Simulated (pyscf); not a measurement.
**Four-centre exchange: F–B(F)–F + H₃C–Zn–CH₃ → H₃C–B(F)–F + H₃C–Zn–F**

Gas phase, singlet surface, charge 0. Bonds broken: B1–F2, Zn5–C6. Bonds formed: B1–C6, F2–Zn5. Single points on ωB97X-D3(BJ)/def2-SVP structures (PySCF, gas phase).

Transition state (Å):

```xyz
13

B      1.4664    -1.2931    -0.4445
F      1.7383     0.0732    -0.6994
F      2.3408    -1.8363     0.4625
F      1.3192    -2.0216    -1.5971
Zn    -0.8297     0.8717     0.5540
C     -0.1121    -1.0661     0.3236
C     -1.5080     2.6619     0.7903
H     -0.7356    -1.8856     0.6920
H      0.4381    -0.5189     1.1137
H     -0.4402    -0.6383    -0.6434
H     -0.6831     3.3896     0.7375
H     -2.2374     2.9109     0.0037
H     -2.0035     2.7703     1.7679
```

One imaginary mode, 253i cm⁻¹; descent along it reached the two sides named, in the forms told below.

| bond | change | reactant side (Å) | saddle | product side |
|---|---|---|---|---|
| B1–F2 | breaks | 1.318 | 1.416 | 1.608 |
| Zn5–C6 | breaks | 1.950 | 2.079 | 2.396 |
| B1–C6 | forms | 3.0 | 1.770 | 1.638 |
| F2–Zn5 | forms | 5.1 | 3.0 | 1.875 |

Electronic energies relative to the separated reactants (kcal/mol):

```json
[
 {"level": "ωB97X-D3(BJ)/def2-TZVP", "barrier": "20.9", "reaction energy": "+3.8", "reverse barrier": "17.1"},
 {"level": "PBE/def2-TZVP", "barrier": "21.4", "reaction energy": "+3.9", "reverse barrier": "17.4"},
 {"level": "r²SCAN/def2-TZVP", "barrier": "19.7", "reaction energy": "+4.5", "reverse barrier": "15.2"},
 {"level": "B3LYP-D3(BJ)/def2-TZVP", "barrier": "23.0", "reaction energy": "+4.1", "reverse barrier": "19.0"},
 {"level": "PBE0-D3(BJ)/def2-TZVP", "barrier": "19.4", "reaction energy": "+4.9", "reverse barrier": "14.6"},
 {"level": "M06-2X/def2-TZVP", "barrier": "18.4", "reaction energy": "+5.8", "reverse barrier": "12.6"},
 {"level": "ωB97M-D3(BJ)/def2-TZVP", "barrier": "21.9", "reaction energy": "+4.8", "reverse barrier": "17.1"},
 {"level": "HF/def2-TZVP", "barrier": "32.4", "reaction energy": "+3.8", "reverse barrier": "28.6"}
]
```

With ωB97M-D3(BJ)/def2-TZVP energies and thermal terms (ideal gas, 1 atm, RRHO with modes under 100 cm⁻¹ raised to 100, one conformer, R ln 2 for chiral ones without a mode under 150 cm⁻¹), in kcal/mol:

```json
[
 {"T (K)": "298", "ΔH‡": "22.2", "ΔG‡": "33.2", "ΔH": "+5.2", "ΔG": "+3.8"},
 {"T (K)": "600", "ΔH‡": "22.7", "ΔG‡": "44.1", "ΔH": "+5.1", "ΔG": "+2.4"},
 {"T (K)": "900", "ΔH‡": "23.4", "ΔG‡": "54.6", "ΔH": "+5.0", "ΔG": "+1.1"},
 {"T (K)": "1200", "ΔH‡": "24.1", "ΔG‡": "64.9", "ΔH": "+5.0", "ΔG": "-0.1"}
]
```

On the product side the descent ends in an adduct with a B–F contact, 6.5 kcal/mol under the separated species and 23.7 kcal/mol under the saddle at ωB97X-D3(BJ)/def2-TZVP. What is counted as broken (B–F) persists as a longer contact in the product adduct; parting that adduct is a step of its own. One saddle was located; it need not be the lowest between these sides. Elements up to Kr have no core potential and no relativistic terms here.
